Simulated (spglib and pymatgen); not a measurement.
Li5NbO5: monoclinic, a = 9.8635 Å, b = 4.0652 Å, c = 5.8851 Å, α = 90.00°, β = 108.89°, γ = 90.00°.

Task: Give the spacings of the planes (2 3 -2) and (-1 0 2) and the angle between them.

Result: d(2 3 -2) = 1.222 Å, d(-1 0 2) = 2.941 Å, angle between normals 114.3°; both lie in the zone [6 -2 3].

Task: Give the spacings of the planes (101) and (-1 0 1) and the angle between them.

Result: d(101) = 4.218 Å, d(-1 0 1) = 5.655 Å, angle between normals 60.3°; both lie in the zone [0 -1 0].

Task: Give the spacings of the planes (1 2 -1) and (232) and the angle between them.

Result: d(1 2 -1) = 1.913 Å, d(232) = 1.140 Å, angle between normals 45.5°; both lie in the zone [7 -4 -1].

Coordinates from mp-770649 of the Materials Project (computed, not measured). Worked out with spglib and pymatgen to 0.01 Å.
